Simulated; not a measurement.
# Habitual settings against a tight run: ZrH (P1, 2 atoms in the cell)

Self-consistent single point.

```xyz
2
Lattice="-1.6439 1.6439 2.5044 1.6439 -1.6439 2.5044 1.6439 1.6439 -2.5044" Properties=species:S:1:pos:R:3 pbc="T T T"
Zr    -0.0330     0.0112     0.0103
H      0.0330     1.6327     1.2419
```

Method of the run: LDA (PW92), PAW files made with PBE (plane waves).

Base settings: basis.ecutwfc = 420 eV; kpoints.mp_grid.grid = 12 12 14; hamiltonian.xc = lda; hamiltonian.pseudopotentials = {kind: paw} (the program's default PAW files); scf.occupations.method = gaussian; scf.occupations.width = 0.2 eV.

Tight run (finer mesh or higher cutoff; not a proven limit): basis.ecutwfc: 420 eV → 590 eV; kpoints.mp_grid.grid: 12 12 14 → 17 17 19; scf.convergence.dr2_threshold: default (1e-07 eV) → 1e-09 eV. It gave Fermi level (on the code's own zero) 11.76 eV; pressure -6.52 GPa; largest force (vector length) 0.298 eV/Å.

Quick runs, as changes from the base:
- A: the base itself
- B: basis.ecutwfc: 420 eV → 295 eV; kpoints.mp_grid.grid: 12 12 14 → 4 4 4; scf.occupations.method: gaussian → methfessel_paxton; kpoints.mp_grid.shift: default → 0.5 0.5 0.5
- C: basis.ecutwfc: 420 eV → 210 eV; kpoints.mp_grid.grid: 12 12 14 → 8 8 8
- D: basis.ecutwfc: 420 eV → 335 eV; kpoints.mp_grid.grid: 12 12 14 → 2 2 2; kpoints.mp_grid.shift: default → 0.5 0.5 0.5
- E: basis.ecutwfc: 420 eV → 210 eV; kpoints.mp_grid.grid: 12 12 14 → 4 4 4; hamiltonian.xc: lda → pbesol; scf.occupations.width: 0.2 eV → 0.272 eV; kpoints.mp_grid.shift: default → 0.5 0.5 0.5 [PBEsol]
- F: basis.ecutwfc: 420 eV → 250 eV; kpoints.mp_grid.grid: 12 12 14 → 1 1 1; hamiltonian.xc: lda → pbesol [PBEsol]

Energies are extrapolated to zero smearing width, which holds to low order in the width alone.

Dashes: energy of E, F, another energy zero.

† marks runs with another functional, U, potentials or spin treatment: their distance from the tight run is not a convergence error alone.

The count of work is k-points × plane waves × bands × iterations; it is no time. 

Pressures in the table are the program's without its Pulay estimate, at a fixed set of plane waves; the tight run's value above holds the estimate.

The starting cell comes from a database of computed structures (which also holds hypothetical and non-ambient phases and stackings), without a prior relaxation at this level. Its atoms were displaced at random from the sites of space group no. 119. In the base run, with a pressure of about -7 GPa the cell is away from its equilibrium volume at this level.

```csv
run,energy less tight (meV/atom),pressure less tight (GPa),largest miss in a force vector (eV/Å),count of work / tight
A,0.6,-0.05,0.001,0.17
B,31.0,-1.13,0.017,0.0036
C,379.8,-23.11,0.008,0.014
D,-63.8,-1.22,0.052,0.00052
E†,–,-19.39,0.016,0.0017
F†,–,35.85,1.323,0.00013
```

Among the runs at the tight run's level, the energy misses run from 0.6 to 379.8 meV/atom.

Keys are those of the program.
